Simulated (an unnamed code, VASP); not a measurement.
# HfO2: VASP beside the unnamed code, part 3 of 3

One calculation is typed for both programs; each brings its own data sets. How far apart do they land? The cell is taken from a series of runs on this material, whose earlier steps may have relaxed, scaled, displaced or heated it; both programs get it as it stands.

VASP 6.6.1 and the unnamed code.

So far: Set-up; the unnamed code: zone-centre phonons, LDA; VASP: zone-centre phonons, LDA.

## Step 3: VASP: zone-centre phonons, LDA (continued)

Level of this step: LDA; plane waves and PAW (O, Hf_pv) (VASP).

Numbers of over 12 decimals in the logs are rounded to 6 here.

OUTCAR, selected parts (step 3):

```text
ion  position               nearest neighbor table
   1  0.250  0.250  0.250-   3 2.13   3 2.13   3 2.13   3 2.13
   2  0.750  0.750  0.750-   3 2.13   3 2.13   3 2.13   3 2.13
   3  0.000  0.000  0.000-   2 2.13   2 2.13   2 2.13   1 2.13   2 2.13   1 2.13   1 2.13   1 2.13

  LATTYP: Found a body centered tetragonal cell.
 ALAT       =     3.4306561991
 C/A-ratio  =     1.4770478476

 Subroutine GETGRP returns: Found 16 space group operations
 (whereof 16 operations were pure point group operations)

The static configuration has the point symmetry D_4h.

 Found     59 irreducible k-points:

   k-points           NKPTS =     59   k-points in BZ     NKDIM =     59   number of bands    NBANDS=     17

   dimension x,y,z NGX =    28 NGY =   28 NGZ =   28
   dimension x,y,z NGXF=    56 NGYF=   56 NGZF=   56

   ENCUT  =  600.0 eV  44.10 Ry    6.64 a.u.   7.01  7.01  6.85*2*pi/ulx,y,z

   NELECT =      22.0000    total number of electrons

 k-points in reciprocal lattice and weights: Automatic mesh
   0.00000000  0.00000000  0.00000000       0.002
   0.12500000 -0.00000000  0.00000000       0.016
   0.25000000 -0.00000000  0.00000000       0.016
   0.37500000 -0.00000000  0.00000000       0.016
   0.50000000 -0.00000000  0.00000000       0.008
   0.12500000  0.12500000  0.00000000       0.004
   0.25000000  0.12500000  0.00000000       0.016
   0.37500000  0.12500000  0.00000000       0.016
   0.50000000  0.12500000  0.00000000       0.016
[...]
-0.37500000  0.12500000  0.50000000       0.008
  -0.25000000  0.25000000  0.50000000       0.004

 average (electrostatic) potential at core
       1 -69.9216       2 -69.9216       3 -36.4064

  Total        3.4846822      3.4846822     -0.8008860      0.0000000      0.0000000     -0.0000000
  in kB      187.2309339    187.2309339    -43.0313663      0.0000000      0.0000000     -0.0000000
  external PRESSURE =     110.4768338 kB  Pullay stress =       0.0000000 kB

  energy-cutoff  :      600.00
  volume of cell :       29.82
      direct lattice vectors                 reciprocal lattice vectors
     0.000000000  2.425840262  2.533621677    -0.206114148  0.206114148  0.197345959
     2.425840262  0.000000000  2.533621677     0.206114148 -0.206114148  0.197345959
     2.425840262  2.425840262  0.000000000     0.206114148  0.206114148 -0.197345959

 POSITION                                       TOTAL-FORCE (eV/Angst)
 -----------------------------------------------------------------------------------
      1.21292      1.21292      1.26681        -0.000000      0.000000     -0.000000
      3.63876      3.63876      3.80043         0.000000      0.000000      0.000000
      0.00000      0.00000      0.00000        -0.000000     -0.000000      0.000000
 -----------------------------------------------------------------------------------
    total drift:                                0.000000      0.000000      0.000000

 MACROSCOPIC STATIC DIELECTRIC TENSOR (including local field effects in DFT)
 ------------------------------------------------------
           5.244182     0.000000     0.000000
           0.000000     5.244182     0.000000
           0.000000     0.000000     5.554878
 ------------------------------------------------------

 PIEZOELECTRIC TENSOR (including local field effects)  for field in x, y, z        (C/m^2)
          XX          YY          ZZ          XY          YZ          ZX
  --------------------------------------------------------------------------------
  x     0.00000     0.00000     0.00000     0.00000     0.00000     0.00000
  y     0.00000     0.00000     0.00000     0.00000     0.00000     0.00000
  z     0.00000     0.00000     0.00000     0.00000     0.00000     0.00000

 BORN EFFECTIVE CHARGES (including local field effects) (in |e|, cummulative output)
 ---------------------------------------------------------------------------------
 ion    1
    1    -2.73930     0.00000     0.00000
    2     0.00000    -2.73930     0.00000
    3     0.00000     0.00000    -2.89066
 ion    2
    1    -2.73930     0.00000     0.00000
    2     0.00000    -2.73930     0.00000
    3     0.00000     0.00000    -2.89066
 ion    3
    1     5.47859     0.00000     0.00000
    2     0.00000     5.47859     0.00000
    3     0.00000     0.00000     5.78131

 Eigenvectors and eigenvalues of the dynamical matrix
 ----------------------------------------------------

   1 f  =   19.866911 THz   124.827482 2PiTHz  662.688814 cm-1    82.162904 meV
             X         Y         Z           dx          dy          dz
      1.212920  1.212920  1.266811     0.584646   -0.397730    0.000000
      3.638760  3.638760  3.800433    -0.584646    0.397730   -0.000000
      0.000000  0.000000  0.000000     0.000000    0.000000   -0.000000

   2 f  =   19.866911 THz   124.827482 2PiTHz  662.688814 cm-1    82.162904 meV
             X         Y         Z           dx          dy          dz
      1.212920  1.212920  1.266811     0.397730    0.584646   -0.000000
      3.638760  3.638760  3.800433    -0.397730   -0.584646    0.000000
      0.000000  0.000000  0.000000     0.000000   -0.000000    0.000000

   3 f  =   17.627074 THz   110.754169 2PiTHz  587.975883 cm-1    72.899686 meV
             X         Y         Z           dx          dy          dz
      1.212920  1.212920  1.266811    -0.000000    0.000000    0.707107
      3.638760  3.638760  3.800433     0.000000   -0.000000   -0.707107
      0.000000  0.000000  0.000000    -0.000000   -0.000000    0.000000

   4 f  =    8.825650 THz    55.453194 2PiTHz  294.391992 cm-1    36.499939 meV
             X         Y         Z           dx          dy          dz
      1.212920  1.212920  1.266811    -0.649648   -0.044826    0.000000
      3.638760  3.638760  3.800433    -0.649648   -0.044826    0.000000
      0.000000  0.000000  0.000000     0.388812    0.026828   -0.000000

   5 f  =    8.825650 THz    55.453194 2PiTHz  294.391992 cm-1    36.499939 meV
             X         Y         Z           dx          dy          dz
      1.212920  1.212920  1.266811    -0.044826    0.649648   -0.000000
      3.638760  3.638760  3.800433    -0.044826    0.649648   -0.000000
      0.000000  0.000000  0.000000     0.026828   -0.388812    0.000000

   6 f  =    8.774877 THz    55.134179 2PiTHz  292.698392 cm-1    36.289959 meV
             X         Y         Z           dx          dy          dz
      1.212920  1.212920  1.266811     0.000000   -0.000000   -0.651119
      3.638760  3.638760  3.800433     0.000000   -0.000000   -0.651119
      0.000000  0.000000  0.000000     0.000000    0.000000    0.389986

   7 f/i=    0.000768 THz     0.004822 2PiTHz    0.025601 cm-1     0.003174 meV
             X         Y         Z           dx          dy          dz
      1.212920  1.212920  1.266811    -0.000000    0.000000    0.275762
      3.638760  3.638760  3.800433    -0.000000    0.000000    0.275762
      0.000000  0.000000  0.000000    -0.000000    0.000000    0.920821

   8 f/i=    0.001615 THz     0.010148 2PiTHz    0.053873 cm-1     0.006679 meV
             X         Y         Z           dx          dy          dz
      1.212920  1.212920  1.266811     0.275350   -0.011403    0.000000
      3.638760  3.638760  3.800433     0.275350   -0.011403    0.000000
      0.000000  0.000000  0.000000     0.920138   -0.038104    0.000000

   9 f/i=    0.001615 THz     0.010148 2PiTHz    0.053873 cm-1     0.006679 meV
             X         Y         Z           dx          dy          dz
      1.212920  1.212920  1.266811    -0.011403   -0.275350    0.000000
      3.638760  3.638760  3.800433    -0.011403   -0.275350    0.000000
      0.000000  0.000000  0.000000    -0.038104   -0.920138    0.000000

 MACROSCOPIC STATIC DIELECTRIC TENSOR IONIC CONTRIBUTION
 ------------------------------------------------------
          21.072278     0.000000     0.000000
           0.000000    21.072278    -0.000000
           0.000000    -0.000000    23.719222
 ------------------------------------------------------

 ELASTIC MODULI CONTR FROM IONIC RELAXATION (kBar)
 Direction    XX          YY          ZZ          XY          YZ          ZX
 --------------------------------------------------------------------------------
 XX          -0.0000     -0.0000      0.0000     -0.0000      0.0000      0.0000
 YY          -0.0000     -0.0000      0.0000     -0.0000      0.0000      0.0000
 ZZ           0.0000      0.0000     -0.0000      0.0000     -0.0000     -0.0000
 XY          -0.0000     -0.0000      0.0000   -571.3459      0.0000      0.0000
 YZ           0.0000      0.0000     -0.0000      0.0000   -545.8508      0.0000
 ZX           0.0000      0.0000     -0.0000      0.0000      0.0000   -528.1027
 --------------------------------------------------------------------------------

 PIEZOELECTRIC TENSOR IONIC CONTR  for field in x, y, z        (C/m^2)
          XX          YY          ZZ          XY          YZ          ZX
  --------------------------------------------------------------------------------
  x    -0.00000    -0.00000     0.00000    -0.00000     0.00000     0.00000
  y     0.00000     0.00000     0.00000    -0.00000    -0.00000     0.00000
  z    -0.00000    -0.00000     0.00000     0.00000    -0.00000     0.00000
```

Harder data sets than Hf_pv exist (the GW ones), and pressures, volumes and forces can shift noticeably with them.

## Step 4: Comparison

Known differences besides the potentials themselves: the two LDA forms differ slightly; fixed occupations in the unnamed code, narrow Gaussian smearing in VASP; the data sets hold 38 valence electrons in the unnamed code (on its PAW soft_1 files) and 22 in VASP; the cutoff is 420 eV in the unnamed code and 600 eV in VASP; VASP's log shows a relativistic correction to its local exchange, the unnamed code's none. Total energies have different zeros and are not compared.

Both answers:

| quantity | unnamed code | VASP | difference |
| --- | --- | --- | --- |
| ε∞ xx | 5.31 | 5.24 | +1.21 % |
| ε∞ yy | 5.31 | 5.24 | +1.21 % |
| ε∞ zz | 5.63 | 5.55 | +1.27 % |
| Born charge of O1 (mean of the diagonal) (e) | -2.81 | -2.79 | -0.02 |
| Born charge of Hf3 (mean of the diagonal) (e) | 5.62 | 5.58 | +0.05 |
| optical mode 1 (cm⁻¹) | 292.0 | 292.7 | -0.22 % |
| optical mode 2 to 3 (cm⁻¹) | 293.6 | 294.4 | -0.28 % |
| optical mode 4 (cm⁻¹) | 589.6 | 588.0 | +0.28 % |
| optical mode 5 to 6 (cm⁻¹) | 663.3 | 662.7 | +0.09 % |

Modes are paired by rising frequency, not by their patterns, so a pair may set unlike modes beside each other; they are those without the splitting of longitudinal modes.

## Step 5: Results

* r.m.s. difference of the optical zone-centre modes, each program's sorted by frequency (zone-centre phonons, LDA): 0.94 cm⁻¹
* difference in ε∞ zz (zone-centre phonons, LDA): +1.3 %

**Reading.** The r.m.s. difference of the optical zone-centre modes, each program's sorted by frequency is 0.94 cm⁻¹ (zone-centre phonons, LDA). The data sets hold unlike numbers of valence electrons (38 in the unnamed code and 22 in VASP), so part of the differences may come from the potentials. Among the rows given in per cent, the largest difference of the zone-centre phonons, LDA pair is in ε∞ zz, +1.3 %. How closely two codes agree says nothing of how well the functional describes the real material.

[Lines on the potential files, build, host, timing and source positions are cut from VASP's logs without a mark.]

[Logs are printed without paths, hosts, clocks, repeated set-up lines and the standing remarks that a program may print on its own settings, such as how far it seeks lower states.]

[Hosts, paths, dates, database ids (printed as entryN), source tags and the programs' standing remarks are cut or masked in the printed files.]

[VASP runs that did not converge can be left out without a line of their own.]
